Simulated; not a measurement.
A set of cells, compared by their work function (top / bottom face where they differ).

Cell A: a slab of Ti2AlC (P6₃/mmc) cut along (0001), 8 atoms, hexagonal cell of 3.07 Å (8.1 Å²), symmetry P3m1 within 0.02 Å, 11.4 Å thick under 16 Å of vacuum, in-plane vectors held at the crystal's; planes from bottom to top: (Al | Ti | C | Ti) × 2; all atoms within 0.5 Å of the crystal's sites, in a cell too small to show a reconstruction; the host is a cell whose start was taken from, or built on, an entry of a structure database, and that this text hasn't matched to a measured one; spin state with PBE: run without spin, k-point mesh 14×14×1.
```
AlTi2C
1.0
    3.06547     0.00000     0.00000
    1.53273     2.65477     0.00000
    0.00000     0.00000    27.46404
Ti Al C
4 2 2
Direct
  0.33333   0.33333   0.70774
  0.66667   0.66667   0.62457
  0.66667   0.66667   0.45785
  0.33333   0.33333   0.37415
  0.33333   0.33333   0.54150
  0.66667   0.66667   0.29258
  0.00000   0.00000   0.66723
  0.00000   0.00000   0.41645
```

Cell B: a slab of composition Ti7Al2C2N3, 14 atoms, hexagonal cell of 3.06 Å (8.1 Å²), symmetry P3m1 within 0.02 Å, 18.7 Å thick under 17 Å of vacuum, in-plane vectors held at the given values, so it may be strained; planes from bottom to top: Al | Ti | C | Ti | Al | Ti | C | Ti | N | Ti | N | Ti | N | Ti; a model cell; spin state with PBE: net moment 0.4 μB a cell, k-point mesh 11×11×1.
```xyz
14
Lattice="3.0574 0.0000 0.0000 -1.5287 2.6478 0.0000 0.0000 0.0000 35.7360" Properties=species:S:1:pos:R:3 pbc="T T T"
Ti    -0.5070     1.4725    19.9026
Ti     1.0216     0.5898    17.5258
Ti     1.0221     0.5901    12.9368
Ti    -0.5066     1.4728    10.6303
Al    -0.5069     1.4726    15.2220
Al     1.0221     0.5901     8.3919
C      2.5504    -0.2928    18.5788
C      2.5509    -0.2925    11.7945
N      1.0218     2.3552    21.1877
N      2.5505     1.4725    23.5510
N      1.0218     0.5899    26.0253
Ti     1.0219     0.5900    22.3230
Ti     1.0219     2.3552    24.7960
Ti     2.5504     1.4724    27.0858
```

All numbers come from an electronic-structure code, plane waves with PAW, its PAW set soft_1, cutoff 420 eV, 500 eV for r2SCAN. The structures are at rest with PBE, within the held lattices; other levels are single points on them. Neutral cells; Fermi-Dirac smearing of at most 0.10 eV in the solids, energies taken to zero width. The lattices are those relaxed with PBE or held as stated, so at other levels the solids can be strained, which adds to the spread. Larger cells are relaxed on a coarser mesh till forces fall under 0.03 eV/Å, which some starts already meet. Cells are local rest points, mostly with their start's symmetry. Spin states are those reached from the starting moments, not proven ground states. Values are for these cell sizes. A dispersion term ran beside these levels; it doesn't touch the electrons. Vacuum level less Fermi level; the slabs are metallic.

Task: What does PBE give for the work function (top / bottom face where they differ) of each cell (eV)?

Result: 
```json
[
 {"system": "A", "PBE": "4.53 / 4.21"},
 {"system": "B", "PBE": "4.49 / 4.17"}
]
```

With PBE the top face's value differs by no more than 0.04 eV between the cells.

Task: Does the picture change with the functional?

Result: 
```json
[
 {"cell": "A", "r2SCAN": "4.70 / 4.24"},
 {"cell": "B", "r2SCAN": "4.51 / 4.18"}
]
```

With r2SCAN the top face's value of A exceeds that of B by 0.19 eV.
